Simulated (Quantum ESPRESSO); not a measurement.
Electric field gradients in Cs₂NaSbF₆ (changed cell)

```yaml
crystal:
  lattice:
    - [0.00000, 4.67836, 4.53939]
    - [4.67836, 0.00000, 4.53939]
    - [4.67836, 4.67836, 0.00000]
  atoms:
    - { symbol: Cs, position: [0.75000, 0.75000, 0.75000] }
    - { symbol: Cs, position: [0.25000, 0.25000, 0.25000] }
    - { symbol: Na, position: [0.50000, 0.50000, 0.50000] }
    - { symbol: Sb, position: [0.00000, 0.00000, 0.00000] }
    - { symbol: F, position: [0.76128, 0.23872, 0.23872] }
    - { symbol: F, position: [0.23872, 0.76128, 0.76128] }
    - { symbol: F, position: [0.23872, 0.76128, 0.23872] }
    - { symbol: F, position: [0.76128, 0.23872, 0.76128] }
    - { symbol: F, position: [0.24399, 0.24399, 0.75601] }
    - { symbol: F, position: [0.75601, 0.75601, 0.24399] }
```
The cell was made here from a computed Materials Project entry: strained by -2 % along the cube axis and by +1 % across it, atoms relaxed (PBE without dispersion, pw.x of a modified build of Quantum ESPRESSO, symmetry kept). The parent is Cs2NaSbF6 in Fm-3m; whether this form has been observed was not checked. Stability against distortions was not tested.

Computed: field gradients by the PAW reconstruction of the field gradient on a scalar-relativistic PBE ground state (Quantum ESPRESSO, JTH datasets), 30 Ha, k-mesh 4×4×4 through Γ.

| site | site symmetry | Vzz (a.u.) | η_Q | ∣C_Q∣ (MHz) |
|---|---|---|---|---|
| Cs (atoms 1, 2) | -4m2 | under 0.02 | – | under 0.016 (¹³³Cs) |
| Na (atom 3) | 4/mmm | -0.058 | 0.00 | 1.43 (²³Na) |
| Sb (atom 4) | 4/mmm | -0.069 | 0.00 | 8.79 (¹²¹Sb) |
| F1 (atoms 5, 6, 7, 8) | m2m | 0.613 | 0.04 | – |
| F2 (atoms 9, 10) | 4mm | 0.600 | 0.00 | – |

Quadrupole moments taken as inputs (sizes, barn, from the tables of PySCF and pymatgen): ¹³³Cs 0.00343, ²³Na 0.104, ¹²¹Sb 0.543.

Convention: |Vzz| is the largest principal value, η_Q = (Vxx − Vyy)/Vzz, |C_Q| = |eQVzz/h|. Cores are frozen. Against all-electron runs on small test molecules, this scheme's |Vzz| missed by −6 to +4 % (−29 % in KF) on F. Na, Sb had no test against all-electron runs. Spin–orbit coupling is left out, a limit on Sb.
